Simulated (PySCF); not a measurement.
Gas-phase reaction: SiF₂(OH)₂ + 4 SiHF → 3 F₂ + 2 SiO + c-Si₃H₆

Computed with PySCF and rigid-rotor harmonic-oscillator thermochemistry at 1 bar. † marks an energy on the PBE0/def2-TZVP geometry and frequencies; other levels use their own. CCSD(T) freezes the core. All species are closed-shell singlets. SiF₂(OH)₂, SiHF, c-Si₃H₆: computed as isolated molecules; such fragments, hydroxides, amides, oligomers or adducts are transient or little studied in the gas. CCSD(T) isn't extrapolated to the basis-set limit. Warning, large T1 diagnostic: SiO (CCSD(T)/def2-SVP†, CCSD(T)/def2-TZVPP†).

PBE0/def2-TZVP gives ΔH°(298 K) = 2084 kJ.

What do CCSD(T)/def2-TZVPP†, HF/def2-TZVP†, CCSD(T)/def2-SVP† give?

CCSD(T)/def2-TZVPP†: 2143 kJ; HF/def2-TZVP†: 2420 kJ; CCSD(T)/def2-SVP†: 1997 kJ. For scale, ΔH°(298 K) is 2084 kJ at this level, 2167 kJ at ωB97M-V/def2-TZVP†, and runs from 1864 to 2420 kJ over the 20 levels computed († marks an energy on the PBE0/def2-TZVP geometry).
